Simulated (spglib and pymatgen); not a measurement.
```cif
data_BaI4Sr
_chemical_formula_sum 'Ba1 Sr1 I4'
_space_group_name_H-M_alt 'P4/mmm'
_space_group_IT_number 123
_space_group_name_Hall '-P 4 2'
_cell_length_a 5.80709
_cell_length_b 5.80709
_cell_length_c 8.25103
_cell_angle_alpha 90.000
_cell_angle_beta 90.000
_cell_angle_gamma 90.000
loop_
_atom_site_label
_atom_site_type_symbol
_atom_site_symmetry_multiplicity
_atom_site_Wyckoff_symbol
_atom_site_fract_x
_atom_site_fract_y
_atom_site_fract_z
_atom_site_occupancy
Ba1 Ba 1 c 0.50000 0.50000 0.00000 1
Sr1 Sr 1 b 0.00000 0.00000 0.50000 1
I1 I 4 i 0.00000 0.50000 0.25794 1
```

Task: Decompose the zone-centre vibrations into irreducible representations and say which are IR or Raman active.

Result: Point group 4/mmm, 6 atoms in the primitive cell, 18 modes. Γ = A1g + B1g + 2Eg + 3A2u + B2u + 4Eu. Acoustic: A2u + Eu. IR active: 2A2u + 3Eu. Raman active: A1g + B1g + 2Eg. Silent: B2u. (Labels as in phonopy's character tables, standard setting.)

Coordinates from mp-1178506 of the Materials Project (computed, not measured). By spglib and pymatgen, symprec 0.01 Å.
